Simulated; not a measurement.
Consider the energy of the reaction as written. Reaction: 2 Mo (bcc) + 1/2 N2 (gas) → cell A. A negative value means that the right-hand side lies lower.

Cell A: a sheet of composition Mo2N, 3 atoms, hexagonal cell of 2.80 Å (6.8 Å²), symmetry P-3m1, 2.8 Å thick under 16 Å of vacuum, in-plane vectors relaxed; planes from bottom to top: Mo | N | Mo; a model cell; partly filled levels (a metallic host or states in the gap) with PBE; spin state with PBE: no moments, k-point mesh 18×18×1.
```yaml
crystal:
  lattice:
    - [2.80352, 0.00000, 0.00000]
    - [-1.40176, 2.42792, 0.00000]
    - [0.00000, 0.00000, 18.44000]
  atoms:
    - { symbol: Mo, position: [0.00000, 0.00000, 0.42472] }
    - { symbol: N, position: [0.33333, 0.66667, 0.50000] }
    - { symbol: Mo, position: [0.66667, 0.33333, 0.57528] }
```

Reference: Mo (bcc, Im-3m), 1 atom in the cell; spin state with PBE: run without spin, k-point mesh 26×26×26 on the run's own vectors. Conventional cell: a = b = c = 3.161 Å, α = β = γ = 90.00°.

Reference: an isolated N2 molecule (singlet) in a box of 11 × 11 × 13 Å.

All numbers come from an electronic-structure code, plane waves with PAW, the program's default PAW set, cutoff 420 eV, 500 eV for r2SCAN. The structures are at rest with PBE; other levels are single points on them. Neutral cells; Fermi-Dirac smearing of at most 0.10 eV in the solids, energies taken to zero width. The lattices are those relaxed with PBE, so at other levels the solids can be strained, which adds to the spread. A dispersion term (D3(BJ), or D4 for r2SCAN) was computed beside these levels and is taken off wherever the name lacks it. No zero-point or thermal terms. No Hubbard U is applied. Cell A has symmetry P-3m1 and got no random move, so less symmetric positions, which may lie lower, weren't tried.

Task: Estimate the value that r2SCAN returns for this input.

Result: 2.15 eV, for 2 Mo (bcc) + 1/2 N2 (gas) → cell A.

Task: How does the value move with the functional?

Result: 
```json
[
 {"Method": "PBE", "value (eV)": "2.23", "less r2SCAN": "0.08"}
]
```

The levels span 0.08 eV, from r2SCAN (2.15) to PBE (2.23).
